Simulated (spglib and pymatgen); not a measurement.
# Cs$_{3}$Tb$_{2}$Br$_{9}$ structure problem

A powder of Cs$_{3}$Tb$_{2}$Br$_{9}$ is trigonal.

Simulated powder pattern, Mo Kα, λ = 0.71073 Å (kinematic, ideal powder, no thermal factors, no anomalous dispersion; the 18 strongest lines at most, above 1 %, up to 2θ = 45°):

| 2θ (°) | I/Imax (%) |
|---|---|
| 5.93 | 18 |
| 9.00 | 9.6 |
| 10.28 | 22 |
| 12.49 | 16 |
| 13.43 | 100 |
| 13.84 | 12 |
| 14.92 | 8.0 |
| 17.27 | 37 |
| 20.65 | 34 |
| 22.28 | 25 |
| 24.21 | 14 |
| 24.71 | 17 |
| 27.04 | 9.9 |
| 30.56 | 9.1 |
| 32.42 | 14 |
| 32.75 | 12 |
| 34.27 | 9.0 |
| 37.17 | 9.0 |

**Question.** Assign Miller indices and find the cell.

**Answer.** Centring R, a = b = 13.736 Å, c = 19.601 Å, α = β = 90.00°, γ = 120.00°. Lines: 5.93° (1 1 -2 0), 9.00° (1 0 -1 4), 10.28° (3 0 -3 0), 12.49° (0006), 13.43° (2 2 -4 3), 13.84° (1 1 -2 6), 14.92° (1 3 -4 4), 17.27° (2 2 -4 6), 20.65° (6 0 -6 0), 22.28° (2 2 -4 9), 24.21° (6 0 -6 6)+(0 6 -6 6), 24.71° (4 4 -8 3), 27.04° (4 4 -8 6), 30.56° (4 4 -8 9), 32.42° (8 2 -10 3)+(2 8 -10 3), 32.75° (6 0 -6 12)+(0 6 -6 12), 34.27° (8 2 -10 6)+(2 8 -10 6), 37.17° (8 2 -10 9)+(2 8 -10 9). The structure behind the pattern has space group R-3c, hexagonal axes (No. 167); the lines alone need not fix it.

Structure: Materials Project mp-669304, relaxed with DFT. Worked out with spglib and pymatgen to 0.01 Å.
